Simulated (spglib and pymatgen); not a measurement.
Space group P2₁2₁2 (No. 18); a = 13.2382 Å, b = 16.4219 Å, c = 3.7963 Å, α = 90.00°, β = 90.00°, γ = 90.00°

```
atom  site  symmetry       x       y       z
----  ----  --------  ------  ------  ------
Lu      4c         1  0.0354  0.7758  0.2530
Lu      4c         1  0.2531  0.1115  0.7356
Lu      4c         1  0.1904  0.3562  0.2520
In      2b       ..2  0.5000  0.0000  0.2470
In      2a       ..2  0.0000  0.0000  0.6263
S       4c         1  0.1034  0.0943  0.2307
S       4c         1  0.6948  0.0203  0.2471
S       4c         1  0.3913  0.3820  0.2488
S       4c         1  0.3206  0.2163  0.2399
S       4c         1  0.6159  0.2435  0.2498
S       4c         1  0.0207  0.6071  0.2535
```

Question: List all atoms of the conventional cell.

Answer: 40 atoms, in fractional coordinates:

```tsv
atom	x	y	z
Lu	0.0354	0.7758	0.2530
Lu	0.4646	0.2758	0.7470
Lu	0.5354	0.7242	0.7470
Lu	0.9646	0.2242	0.2530
Lu	0.2469	0.6115	0.2644
Lu	0.2531	0.1115	0.7356
Lu	0.7469	0.8885	0.7356
Lu	0.7531	0.3885	0.2644
Lu	0.1904	0.3562	0.2520
Lu	0.3096	0.8562	0.7480
Lu	0.6904	0.1438	0.7480
Lu	0.8096	0.6438	0.2520
In	0.0000	0.5000	0.7530
In	0.5000	0.0000	0.2470
In	0.0000	0.0000	0.6263
In	0.5000	0.5000	0.3737
S	0.1034	0.0943	0.2307
S	0.3966	0.5943	0.7693
S	0.6034	0.4057	0.7693
S	0.8966	0.9057	0.2307
S	0.1948	0.4797	0.7529
S	0.3052	0.9797	0.2471
S	0.6948	0.0203	0.2471
S	0.8052	0.5203	0.7529
S	0.1087	0.8820	0.7512
S	0.3913	0.3820	0.2488
S	0.6087	0.6180	0.2488
S	0.8913	0.1180	0.7512
S	0.1794	0.7163	0.7601
S	0.3206	0.2163	0.2399
S	0.6794	0.7837	0.2399
S	0.8206	0.2837	0.7601
S	0.1159	0.2565	0.7502
S	0.3841	0.7565	0.2498
S	0.6159	0.2435	0.2498
S	0.8841	0.7435	0.7502
S	0.0207	0.6071	0.2535
S	0.4793	0.1071	0.7465
S	0.5207	0.8929	0.7465
S	0.9793	0.3929	0.2535
```

Structure: Materials Project mp-1197390, relaxed with DFT. (spglib and pymatgen; tolerance 0.01 Å.)
